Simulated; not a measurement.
**Screening in Na2CaMgP2O8 (P-3m1)**

Aim: the electronic dielectric constant of Na2CaMgP2O8 (P-3m1) by perturbation theory, a sum over states and the RPA step of G0W0.

Program: an electronic-structure code. Level of theory: linear response on LDA, plane waves, PAW. Results are calculated unless marked as measured.

### Step 1. Set-up

The structure is trigonal, space group P-3m1 (No. 164). Conventional cell: a = 5.309 Å, b = 5.309 Å, c = 7.237 Å, α = 90.00°, β = 90.00°, γ = 120.00°. Nearest to Na lie 7 O at 2.06 to 2.66 Å. Nearest to Ca lie 6 O at 2.30 Å. Nearest to Mg lie 6 O at 2.54 Å. Nearest to P lie 4 O at 1.50 to 1.56 Å. O has 1 P at 1.50 Å and 1 Na at 2.06 Å nearest. O has 1 P at 1.56 Å and 1 Ca at 2.30 Å and 1 Mg at 2.54 Å and 2 Na at 2.66 Å nearest. Farther neighbours and most contacts between anions are not listed.

Geometry: measured cell, ions relaxed with LDA. The runs that relaxed it are not among those shown. The default PAW set here is soft_2. Its files were made with PBE.

### Step 2. Response to a homogeneous field

The response to a uniform field gives ε∞, a yardstick for the screening that GW builds on its mesh.

This step: dielectric response by perturbation theory, LDA, plane waves, PAW.

Input file input.yaml:

```yaml
crystal:
  lattice:
    - [5.309, 0.0, 0.0]
    - [-2.6545, 4.5977288687, 0.0]
    - [0.0, 0.0, 7.237]
  atoms:
    - { symbol: Na, position: [0.3333333333, 0.6666666667, 0.7042996018] }
    - { symbol: Na, position: [0.6666666667, 0.3333333333, 0.2957003982] }
    - { symbol: Ca, position: [0.0, 0.0, 0.5] }
    - { symbol: Mg, position: [0.0, 0.0, 0.0] }
    - { symbol: P, position: [0.3333333333, 0.6666666667, 0.1970762484] }
    - { symbol: P, position: [0.6666666667, 0.3333333333, 0.8029237516] }
    - { symbol: O, position: [0.3333333333, 0.6666666667, -0.0106699007] }
    - { symbol: O, position: [0.6666666667, 0.3333333333, 1.0106699007] }
    - { symbol: O, position: [0.174395379, 0.825604621, 0.271664958] }
    - { symbol: O, position: [0.174395379, 0.3487907579, 0.271664958] }
    - { symbol: O, position: [0.6512092421, 0.825604621, 0.271664958] }
    - { symbol: O, position: [0.825604621, 0.174395379, 0.728335042] }
    - { symbol: O, position: [0.3487907579, 0.174395379, 0.728335042] }
    - { symbol: O, position: [0.825604621, 0.6512092421, 0.728335042] }
kpoints:
  mp_grid: { grid: [6, 6, 4] }
hamiltonian:
  xc: lda
scf:
  occupations: { method: fixed }
dielectric: {}
```

Launch:

```console
> dft run input.yaml --threads 3 --pin off --max-ram 92160MiB --backend cuda --events-out ev --progress --plain --runs-dir out --devices 1 --max-vram 13GiB  # rebuilt from the run's record
```

Numbers of over 12 decimals in the logs are rounded to 6 here.

Log:

```text
GPUs: using 1 of 1 available (devices: 1).
Engine: dft, x86_64-unknown-linux-gnu
Pseudopotentials: kind: paw
Pseudopotential: Na, paw, valence charge 9, recommended cutoff 420 eV (normal), Na.paw
Pseudopotential: Ca, paw, valence charge 10, recommended cutoff 420 eV (normal), Ca.paw
Pseudopotential: Mg, paw, valence charge 10, recommended cutoff 420 eV (normal), Mg.paw
Pseudopotential: P, paw, valence charge 5, recommended cutoff 420 eV (normal), P.paw
Pseudopotential: O, paw, valence charge 6, recommended cutoff 420 eV (normal), O.paw
Functional definition: SPW92
  exchange = slater_x
  correlation = pw_c
device memory: the entry about to start is reckoned to put 3.6 GiB on a device that reports 33.4 GiB free (of which the cap on the GPU budget leaves the run 13.0 GiB)
GPU FFT provider: cuFFT
GPU libraries: cuBLAS 13.8.2, cuFFT 12.4.0, cuSOLVER 12.3.4
Crystal: 14 atoms, lattice volume = 176.650 Å³
Basis set: ecut = 420 eV, 3439 PW (Γ), exchange–correlation on 72×72×100 points (8 copies of the dense FFT grid, shifted against one another)
Bands: 62, of which v1, the nominal top of the filled ones, is band 48 counted from 1 (47 counted from 0)
Symmetry: 12 space group operations
k-points: 47 of 144 (irreducible under 2 space group operations, time reversal used)
Non-local potential: Na, projectors of the file, l = 0: 3, l = 1: 2, l = 2: 1
Non-local potential: Ca, projectors of the file, l = 0: 3, l = 1: 2, l = 2: 2
Non-local potential: Mg, projectors of the file, l = 0: 3, l = 1: 2, l = 2: 1
Non-local potential: P, projectors of the file, l = 0: 2, l = 1: 2, l = 2: 2
Non-local potential: O, projectors of the file, l = 0: 2, l = 1: 2, l = 2: 1
PAW form: soft (Blöchl's): semilocal exchange-correlation on the pseudo side does not see the compensation charge
PAW frozen core: Na, regenerated for the run's functional, and the local potential with it (the file was generated under x = pbe(κ = 0.804, μ = 0.219515), c = pbe(β = 0.066725))
PAW frozen core: Ca, regenerated for the run's functional, and the local potential with it (the file was generated under x = pbe(κ = 0.804, μ = 0.219515), c = pbe(β = 0.066725))
PAW frozen core: Mg, regenerated for the run's functional, and the local potential with it (the file was generated under x = pbe(κ = 0.804, μ = 0.219515), c = pbe(β = 0.066725))
PAW frozen core: P, regenerated for the run's functional, and the local potential with it (the file was generated under x = pbe(κ = 0.804, μ = 0.219515), c = pbe(β = 0.066725))
PAW frozen core: O, regenerated for the run's functional, and the local potential with it (the file was generated under x = pbe(κ = 0.804, μ = 0.219515), c = pbe(β = 0.066725))
PAW one-centre angular grid: Na, 110 points (default); XC on 64 Gauss nodes
PAW one-centre angular grid: Ca, 110 points (default); XC on 64 Gauss nodes
PAW one-centre angular grid: Mg, 110 points (default); XC on 64 Gauss nodes
PAW one-centre angular grid: P, 110 points (default); XC on 64 Gauss nodes
PAW one-centre angular grid: O, 110 points (default); XC on 64 Gauss nodes
Initial density: superposition of atomic densities (neutral atoms: chi_scale 0, normalization atom), corrected by the library's trained network
Initial wavefunctions: pseudopotential atomic-orbital guess
GPU buffer pool allocated for 64800 grid points (all kernels)
GPU transforms: local potential and band sums: pruned to the plane-wave sphere, on 36×36×50
Functional: x = slater, c = lda
SCF iter   1: F=—  HF=-12515.358471 eV  |F-HF|=—  |Δ(HF+E_count)|=         —  Δρ=1.40e-2  dr2=3.00e-1  ethr=1.77e-3  ⟨swp⟩=5.4  Hψ=11519  notcnv=0  defer=554
preconditioner: auto → Resta (q_TF=auto, 2.465 Å⁻¹)  ε∞=3.1  [insulator: Δε(μ)=2.824 eV  Ē_g=17.444 eV  n_scr=40 (ndim 8)  ℏωp=25.3 eV  f_vac=0.067  ε∞_Penn≈3.1]
SCF iter   2: F=—  HF=-12515.270130 eV  |F-HF|=—  |Δ(HF+E_count)|=   8.83e-2  Δρ=3.88e-3  dr2=1.36e-2  ethr=3.13e-4  ⟨swp⟩=2.6  Hψ=4657  notcnv=0  defer=563
SCF iter   3: F=—  HF=-12515.266066 eV  |F-HF|=—  |Δ(HF+E_count)|=   4.06e-3  Δρ=1.67e-3  dr2=4.07e-3  ethr=1.41e-5  ⟨swp⟩=2.9  Hψ=4341  notcnv=0  defer=561
SCF iter   4: F=—  HF=-12515.265013 eV  |F-HF|=—  |Δ(HF+E_count)|=   1.05e-3  Δρ=3.00e-4  dr2=1.15e-4  ethr=4.24e-6  ⟨swp⟩=2.2  Hψ=3672  notcnv=0  defer=561
SCF iter   5: F=—  HF=-12515.264824 eV  |F-HF|=—  |Δ(HF+E_count)|=   1.90e-4  Δρ=1.04e-4  dr2=1.42e-5  ethr=1.20e-7  ⟨swp⟩=2.0  Hψ=4656  notcnv=0  defer=541
SCF iter   6: F=—  HF=-12515.265078 eV  |F-HF|=—  |Δ(HF+E_count)|=   2.54e-4  Δρ=6.18e-5  dr2=5.42e-6  ethr=1.48e-8  ⟨swp⟩=2.1  Hψ=4174  notcnv=0  defer=543
SCF iter   7: F=—  HF=-12515.265077 eV  |F-HF|=—  |Δ(HF+E_count)|=   8.91e-7  Δρ=1.01e-5  dr2=1.96e-7  ethr=5.65e-9  ⟨swp⟩=2.0  Hψ=3758  notcnv=0  defer=543
SCF iter   8: F=—  HF=-12515.265077 eV  |F-HF|=—  |Δ(HF+E_count)|=   1.29e-8  Δρ=2.97e-6  dr2=1.74e-8  ethr=2.05e-10  ⟨swp⟩=2.0  Hψ=4647  notcnv=0  defer=543
SCF iter   9: F=—  HF=-12515.265077 eV  |F-HF|=—  |Δ(HF+E_count)|=   4.06e-9  Δρ=5.28e-7  dr2=6.36e-10  ethr=1.82e-11  ⟨swp⟩=2.5  Hψ=4471  notcnv=0  defer=539
SCF iter  10: F=-12515.265077 eV  HF=-12515.265077 eV  |F-HF|=3.64e-12  |Δ(HF+E_count)|=  2.40e-10  Δρ=1.03e-7  dr2=2.22e-11  ethr=1.00e-12  ⟨swp⟩=19.6  Hψ=19726  notcnv=0
SCF 1 converged in 10 iterations: F = -12515.265077 eV  dr2 = 2.22e-11
  greatest PAW one-centre occupation: 1.000 electrons in one spin orbital (limit 2), on the Mg atom at site 3 (counted from 0), in its partial waves of l = 0
the response reads at least the filled bands of the reference SCF and the lowest empty band at each k-point, and that SCF's band table does not vouch for those bands. The notice of the band table in this run's record says why
device memory: the entry about to start is reckoned to put 0.1 GiB (of the 0.3 GiB reckoned in all, the device holds 0.2 GiB already) on a device that reports 45.2 GiB free (of which the cap on the GPU budget leaves the run 12.9 GiB)
device memory: the entry about to start is reckoned to put 2.8 GiB (of the 2.9 GiB reckoned in all, the device holds 0.2 GiB already) on a device that reports 45.2 GiB free (of which the cap on the GPU budget leaves the run 12.8 GiB)
DFPT response loops at Γ: preconditioner auto → Resta (q_TF=auto, 2.465 Å⁻¹)  ε∞=4.5 (no band partly filled); β = 1.00, the filter's whole step (`scf.mixing.beta` (0.50) is not read by the response loops at its default; to damp them type it under 1.00, their step now; it binds the ground state too); Broyden in place of MSR1
SCF converged after 10 iterations
Free energy (F): -12515.265077 eV
Harris-Foulkes:  -12515.265077 eV  (|F-HF|=3.64e-12)
Internal energy: -12515.265077 eV  (E = F + TS)
E sigma→0 (E₀):  -12515.265077 eV
Fermi energy:    4.392531 eV
--- Per-component energies (eV) ---
  E_band       = -1038.423082
  E_kinetic    = 2165.157957
  E_local      = -7861.165026  (includes V_loc(G=0)·N_el)
  E_nonlocal   = 859.793025
  E_hartree    = 2737.819528
  E_xc         = -950.509660
  E_vxc        = -1184.715187  (∫ρ·V_xc dr)
  E_paw        = -3838.633888  (= ΣΔE_a)
  E_vpaw       = -493.153179  (= ΣTr[D̂ρ^β])
  E_aug_tail   = 0.020307  (compensation charges beyond the density's cutoff)
  E_ewald      = -5629.472820
  E_core_change = 1.725500  (= ΣΔE_core)
  E_smearing   = -0.000000  (= −TS)
  E_closure    = -0.000000  (closes the sum)
  Σ components = -12515.265077   (vs F -12515.265077, Δ=0.00e0)
--- Band table (eV; the first three rows and the last of 47) ---
  k-point 0: bands = [... 44 lower, 4.2920, 4.3519, 4.3538, 4.3538, 7.4214, 9.7488, 10.6869, 10.6869, ... 10 higher]
  k-point 1: bands = [... 44 lower, 4.2974, 4.3326, 4.3326, 4.3463, 7.7741, 9.3967, 10.6097, 10.6097, ... 10 higher]
  k-point 2: bands = [... 44 lower, 4.3046, 4.3120, 4.3120, 4.3395, 8.4520, 8.7163, 10.5365, 10.5365, ... 10 higher]
  k-point 46: bands = [... 44 lower, 3.8672, 4.0729, 4.1119, 4.2664, 9.2020, 10.0473, 10.2159, 11.2424, ... 10 higher]
--- Dielectric response (ions clamped): 2 representative field directions + reference, on 47 of 144 k-points (Σ response iterations 20) ---
  k mesh reduced under 2 symmetry operations, with k and −k counted as one. Each operation leaves every solved perturbation unchanged. A smaller set is not considered because the run solves the response to a homogeneous field
  ε∞ (high-frequency dielectric tensor):
        2.780962    -0.000000     0.000000
       -0.000000     2.780962     0.000000
        0.000000     0.000000     2.867615
  Born effective charges Z* (e; rows j = field, columns β = displacement):
    site 0:
         1.12478   -0.00000    0.00000
        -0.00000    1.12478    0.00000
         0.00000    0.00000    1.09240
    site 1:
         1.12478   -0.00000    0.00000
        -0.00000    1.12478    0.00000
         0.00000    0.00000    1.09240
    site 2:
         2.27127   -0.00000    0.00000
        -0.00000    2.27127    0.00000
         0.00000    0.00000    3.15154
    site 3:
         2.57352   -0.00000    0.00000
        -0.00000    2.57352    0.00000
         0.00000    0.00000    2.36013
    site 4:
         3.46829   -0.00000    0.00000
        -0.00000    3.46829    0.00000
         0.00000    0.00000    3.03013
    site 5:
         3.46829   -0.00000    0.00000
        -0.00000    3.46829    0.00000
         0.00000    0.00000    3.03013
    site 6:
        -1.31514   -0.00000   -0.00000
        -0.00000   -1.31514   -0.00000
        -0.00000   -0.00000   -2.12682
    site 7:
        -1.31514   -0.00000   -0.00000
        -0.00000   -1.31514   -0.00000
        -0.00000   -0.00000   -2.12682
    site 8:
        -2.22658    0.56547    0.47734
         0.56547   -1.57364   -0.27560
         0.38649   -0.22314   -1.58385
    site 9:
        -1.24717    0.00000   -0.00000
         0.00000   -2.55305    0.55119
        -0.00000    0.44627   -1.58385
    site 10:
        -2.22658   -0.56547   -0.47734
        -0.56547   -1.57364   -0.27560
        -0.38649   -0.22314   -1.58385
    site 11:
        -2.22658    0.56547    0.47734
         0.56547   -1.57364   -0.27560
         0.38649   -0.22314   -1.58385
    site 12:
        -2.22658   -0.56547   -0.47734
        -0.56547   -1.57364   -0.27560
        -0.38649   -0.22314   -1.58385
    site 13:
        -1.24717    0.00000   -0.00000
         0.00000   -2.55305    0.55119
        -0.00000    0.44627   -1.58385
  Z* charge neutrality: 2.284e-5 e pre-enforcement
  k-mesh period / interband length: 28.9 Å / 1.24 Å = 23.28 at k = (0.0000, 0.0000, 0.0000), direct gap 3.068 eV — 14 or more, which is no proof of convergence
```

The job ended after 41 s (1 × NVIDIA H100 80GB HBM3 (shared by 6 runs) with 3 threads of AMD EPYC 7R13 (Zen 3), shared host; peak memory 2.3 GiB; 88 s of CPU time).

One over ε∞ averages 0.36, above the quarter of exact exchange in PBE0, which should therefore fall short.

High-frequency dielectric tensor:

```
2.78 0.00 0.00
0.00 2.78 0.00
0.00 0.00 2.87
```

Born effective charge (e), principal values of the symmetric part by kind of site:

```csv
atom,atoms with these values,low,middle,high,mean
Na1,2,1.09,1.12,1.12,1.11
Ca3,1,2.27,2.27,3.15,2.56
Mg4,1,2.36,2.57,2.57,2.50
P5,2,3.03,3.47,3.47,3.32
O7,2,-2.13,-1.32,-1.32,-1.59
O9,6,-2.76,-1.37,-1.25,-1.79
```

In full for Na1:

```
1.12 0.00 0.00
0.00 1.12 0.00
0.00 0.00 1.09
```

### Step 3. Independent-particle spectrum

The independent-particle spectrum shows where the oscillator strength lies, before excitons and local fields.

This step: independent-particle optics on LDA, plane waves, PAW.

input.yaml, as its differences from that of step 2:

```diff
@@ -26,2 +26,4 @@
   occupations: { method: fixed }
-dielectric: {}
+  n_extra_bands: 121
+output:
+  optics: { e_range: [0, 25], de: 0.1, sigma: 0.2 }
```

Log:

```text
[...]
GPUs: using 1 of 1 available (devices: 1).
[...]
GPU FFT provider: cuFFT
GPU libraries: cuBLAS 13.8.2, cuFFT 12.4.0, cuSOLVER 12.3.4
Crystal: 14 atoms, lattice volume = 176.650 Å³
Basis set: ecut = 420 eV, 3439 PW (Γ)
Bands: 169, of which v1, the nominal top of the filled ones, is band 48 counted from 1 (47 counted from 0)
Symmetry: 12 space group operations
[...]
k-points: 24 of 144
[...]
GPU buffer pool allocated for 64800 grid points (all kernels)
[...]
SCF iter   1: F=—  HF=-12515.359165 eV  |F-HF|=—  |Δ(HF+E_count)|=         —  Δρ=1.38e-2  dr2=2.95e-1  ethr=1.77e-3  ⟨swp⟩=5.0  Hψ=14944  notcnv=0  defer=2841
[...]
SCF iter  10: F=-12515.265073 eV  HF=-12515.265073 eV  |F-HF|=0.00e0  |Δ(HF+E_count)|=  5.82e-11  Δρ=5.30e-8  dr2=3.53e-12  ethr=1.00e-12  ⟨swp⟩=14.2  Hψ=40141  notcnv=0
SCF 1 converged in 10 iterations: F = -12515.265073 eV  dr2 = 3.53e-12
[...]
Optics k sum: 0 of 24 k-points
Optics k sum: 2 of 24 k-points
[...]
Optics k sum: 24 of 24 k-points
[...]
SCF converged after 10 iterations
Free energy (F): -12515.265073 eV
[...]
Internal energy: -12515.265073 eV  (E = F + TS)
E sigma→0 (E₀):  -12515.265073 eV
Fermi energy:    4.392531 eV
[...]
--- Band table (eV; the first three rows and the last of 24) ---
  k-point 0: bands = [... 44 lower, 4.2920, 4.3519, 4.3538, 4.3538, 7.4214, 9.7488, 10.6869, 10.6869, ... 117 higher]
  k-point 1: bands = [... 44 lower, 4.2974, 4.3326, 4.3326, 4.3463, 7.7741, 9.3967, 10.6097, 10.6097, ... 117 higher]
  k-point 2: bands = [... 44 lower, 4.3046, 4.3120, 4.3120, 4.3395, 8.4520, 8.7163, 10.5365, 10.5365, ... 117 higher]
  k-point 23: bands = [... 44 lower, 4.0214, 4.0286, 4.0286, 4.1004, 9.7086, 10.1246, 10.1246, 10.8679, ... 117 higher]
```

Wall time 76 s (1 × NVIDIA H100 80GB HBM3 (shared by 6 runs) with 3 threads); peak memory 2.7 GiB.

This step gave:

```yaml
eps_infinity_without_local_fields_xx_yy_zz: 2.950, 2.950, 3.130
electrons_in_the_f_sum_xx_yy_zz: 55.89, 55.89, 56.64
bands_in_the_explicit_sum_the_static_value_is_completed_to_all_bands: 169
```

The sum gives ε∞ = 2.95 and 3.13 without local fields.

The ε₂ has structure finer than the step of the table below, so its rows give means over 1 eV, whole bins alone (the curve runs from 0 to 25 eV). Peaks (eV: height): xx=yy 8.7: 3.25, 10.5: 3.14, 13.7: 2.39, 15.1: 2.37; zz 7.5: 3.27, 9.0: 5.08, 10.7: 3.26, 13.2: 2.82.

Independent particles, no local fields, Gaussian width 0.2 eV. The ε₂ by photon energy; means over each step:

```csv
photon energy (eV),xx=yy,zz
2,0,0
3,0.0239,0.00252
4,0.150,0.0668
5,0.699,0.630
6,0.798,1.29
7,1.03,2.27
8,2.49,2.32
9,2.96,4.40
10,2.58,2.84
11,2.93,2.92
12,2.11,1.80
13,2.25,2.17
14,2.24,1.91
15,2.24,1.98
16,1.71,1.67
17,1.46,1.44
18,1.20,0.983
19,1.05,0.800
20,0.854,0.845
21,0.746,0.833
22,0.592,0.673
23,0.552,0.495
24,0.579,0.537
```

Independent particles, no local fields, Gaussian width 0.2 eV. Table of loss function by photon energy; read off at these points:

| photon energy (eV) | xx=yy | zz |
| --- | --- | --- |
| 2.50 | 0 | 0 |
| 3.00 | 0.00125 | 2.1e-5 |
| 3.50 | 0.00636 | 0.00123 |
| 4.00 | 0.00757 | 0.00461 |
| 4.50 | 0.0314 | 0.00851 |
| 5.00 | 0.0546 | 0.0353 |
| 5.50 | 0.0635 | 0.0549 |
| 6.00 | 0.0570 | 0.0663 |
| 6.50 | 0.0684 | 0.0718 |
| 7.00 | 0.0384 | 0.0818 |
| 7.50 | 0.0903 | 0.148 |
| 8.00 | 0.0923 | 0.109 |
| 8.50 | 0.150 | 0.0980 |
| 9.00 | 0.207 | 0.157 |
| 9.50 | 0.238 | 0.257 |
| 10.00 | 0.174 | 0.283 |
| 10.50 | 0.221 | 0.251 |
| 11.00 | 0.255 | 0.302 |
| 11.50 | 0.341 | 0.481 |
| 12.00 | 0.396 | 0.431 |
| 12.50 | 0.314 | 0.429 |
| 13.00 | 0.330 | 0.276 |
| 13.50 | 0.336 | 0.454 |
| 14.00 | 0.380 | 0.434 |
| 14.50 | 0.418 | 0.430 |
| 15.00 | 0.384 | 0.444 |
| 15.50 | 0.474 | 0.616 |
| 16.00 | 0.584 | 0.487 |
| 16.50 | 0.624 | 0.643 |
| 17.00 | 0.644 | 0.624 |
| 17.50 | 0.663 | 0.893 |
| 18.00 | 0.873 | 0.975 |
| 18.10 | 0.916 | 1.01 |
| 18.50 | 0.800 | 1.13 |
| 19.00 | 0.950 | 0.928 |
| 19.50 | 0.942 | 0.847 |
| 20.00 | 1.04 | 0.916 |
| 20.50 | 1.07 | 0.857 |
| 21.00 | 0.989 | 0.853 |
| 21.50 | 1.06 | 1.01 |
| 21.80 | 1.18 | 1.07 |
| 22.00 | 1.10 | 1.05 |
| 22.50 | 0.836 | 1.07 |
| 22.70 | 0.862 | 1.09 |
| 23.00 | 0.891 | 0.968 |
| 23.50 | 0.653 | 0.674 |
| 24.00 | 0.660 | 0.721 |
| 24.50 | 0.547 | 0.680 |
| 24.90 | 0.757 | 0.589 |
| 25.00 | 0.711 | 0.553 |

(Part 1 of 2 ends here.)

[Paths, hosts, dates, memory and timing lines, banners, echoed tables and standing remarks are left out of the program output.]

[Logs are printed without paths, hosts, clocks, repeated set-up lines and the standing remarks that a program may print on its own settings, such as how far it seeks lower states.]

[Runs of the session that timed out or met a known fault of the program may be left out.]

[Cells called generated may have been cut or substituted from an entry of the Crystallography Open Database or the Materials Project.]

[Hosts, paths, dates, database ids (printed as entryN), source tags and the programs' standing remarks are cut or masked in the printed files.]
